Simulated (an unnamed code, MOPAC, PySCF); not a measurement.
Bond stretch in Ga2, triplet. Each curve is given relative to its own lowest point near equilibrium.

```csv
R / Å,A,B,C
2.18,8.3,13.7,12.5
2.28,13.0,8.2,6.4
2.45,22.9,4.3,2.1
2.51,26.8,3.0,1.8
2.63,35.2,0.7,0.9
2.70,40.3,0.1,0.2
2.75,44.0,0.0,0.0
2.92,0.0,0.8,0.6
2.98,0.9,1.3,1.2
3.10,50.3,2.9,2.7
3.34,67.0,6.7,6.5
3.70,93.5,12.9,12.4
4.12,122.6,19.5,18.0
4.49,144.4,24.4,—
4.91,163.9,27.4,—
5.31,177.9,28.7,—
5.97,—,29.7,—
6.63,—,30.1,—
7.27,—,30.2,—
8.00,—,30.3,—
```

Energies in kcal/mol.

Problem. Which curve belongs to which method? The methods are AM1, unrestricted, heats of formation in MOPAC 23.2.5; CASSCF(6,8)/cc-pVTZ run with the unnamed code; unrestricted B3LYP/6-31G*, spherical d run with PySCF.

Solution. A is AM1; B is UKS-B3LYP/6-31G*; C is CASSCF(6,8).

A dash means that the run gave no value there, or that the column was ended at a point which the program doubted or which failed a test of continuity chosen for this set; such a test can also cut sound points.

The natural occupations jump between 2.51 and 2.63 Å in the active space behind CASSCF(6,8).
